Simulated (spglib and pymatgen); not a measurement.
# Ba2NdReO6: one structure

The cell below is in an arbitrary setting: basis, origin, orientation and order of atoms are not standard.

```
CELL_PARAMETERS angstrom
     -4.31255    -4.31255     0.00000
      0.00000    -8.62510     0.00000
      4.31255     8.62510     4.31255
ATOMIC_POSITIONS crystal
  Ba 0.06575 0.20473 0.36765
  Ba 0.06575 0.70473 0.36765
  Nd 0.06575 0.95473 0.86765
  O  0.60583 0.22477 0.40773
  O  0.06575 0.68469 0.86765
  O  0.52567 0.22477 0.86765
  O  0.60583 0.68469 0.86765
  O  0.06575 0.22477 0.86765
  O  0.52567 0.68469 0.32757
  Re 0.06575 0.45473 0.86765
```

Question: Determine the space group and list the independent atoms.

Answer: Cubic, point group m-3m, Pearson symbol cF40; the primitive cell holds 10 atoms. Sites, in one of the equivalent choices of origin:

Space group Fm-3m (No. 225); a = b = c = 8.6251 Å, α = β = γ = 90.00°

| atom | site | symmetry | x | y | z |
|---|---|---|---|---|---|
| Ba | 8c | -43m | 0.2500 | 0.2500 | 0.2500 |
| Nd | 4b | m-3m | 0.5000 | 0.5000 | 0.5000 |
| Re | 4a | m-3m | 0.0000 | 0.0000 | 0.0000 |
| O | 24e | 4m.m | 0.0000 | 0.0000 | 0.2300 |

Structure: Materials Project mp-1205556, relaxed with DFT. By spglib and pymatgen, symprec 0.01 Å.
